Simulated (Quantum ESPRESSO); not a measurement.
Field gradients of RbAl(MoO4)2 from PBE PAW (JTH datasets; density from pw.x of a modified build of Quantum ESPRESSO, gradients reconstructed from it by a script), 22.5 Ha, k-mesh 5×5×3 through Γ:

```yaml
crystal:
  lattice:
    - [5.65367, 0.00000, 0.00000]
    - [-2.82684, 4.89622, 0.00000]
    - [0.00000, 0.00000, 7.47600]
  atoms:
    - { symbol: Rb, position: [0.00000, 0.00000, 0.00000] }
    - { symbol: Al, position: [0.00000, 0.00000, 0.50000] }
    - { symbol: Mo, position: [0.33333, 0.66667, 0.27500] }
    - { symbol: Mo, position: [0.66667, 0.33333, 0.72500] }
    - { symbol: O, position: [0.15769, 0.84231, 0.34947] }
    - { symbol: O, position: [0.84231, 0.15769, 0.65053] }
    - { symbol: O, position: [0.15769, 0.31538, 0.34947] }
    - { symbol: O, position: [0.84231, 0.68462, 0.65053] }
    - { symbol: O, position: [0.68462, 0.84231, 0.34947] }
    - { symbol: O, position: [0.31538, 0.15769, 0.65053] }
    - { symbol: O, position: [0.33333, 0.66667, 0.04090] }
    - { symbol: O, position: [0.66667, 0.33333, 0.95910] }
```
The cell comes from the Materials Project (a computed structure). It is RbAl(MoO4)2 in P-3m1; whether this form has been observed was not checked. Stability against distortions was not tested. Forces on the atoms reach 0.93 eV/Å at this level. The run has no spin polarisation.

Vzz is the sum of three terms, each taken along its main axis: the smooth valence density, the ions (nucleus and frozen core) with the augmentation charges of all other spheres, and the all-electron minus smooth density in the atom's own sphere. The split hangs on the datasets.  Cores are frozen. Against all-electron runs on small test molecules, this scheme's |Vzz| missed by +6 % on Mo, −2 to +6 % on O. Rb had no test against all-electron runs.

| site | smooth valence density | ions and other spheres | own sphere | Vzz (a.u.) |
|---|---|---|---|---|
| Rb (atom 1) | -0.113 | 0.100 | ___ | ___ |
| Mo (atoms 3, 4) | -0.006 | -0.002 | ___ | ___ |
| O1 (atoms 5, 6, 7, 8, 9, 10) | -0.520 | 0.645 | ___ | ___ |
| O2 (atoms 11, 12) | -0.413 | 0.477 | ___ | ___ |

Question: What belongs in the gaps?

Answer: 
- Rb (atom 1), own sphere: -0.415
- Rb (atom 1), Vzz (a.u.): -0.428
- Mo (atoms 3, 4), own sphere: 0.311
- Mo (atoms 3, 4), Vzz (a.u.): 0.303
- O1 (atoms 5, 6, 7, 8, 9, 10), own sphere: 0.306
- O1 (atoms 5, 6, 7, 8, 9, 10), Vzz (a.u.): 0.431
- O2 (atoms 11, 12), own sphere: 0.052
- O2 (atoms 11, 12), Vzz (a.u.): 0.116
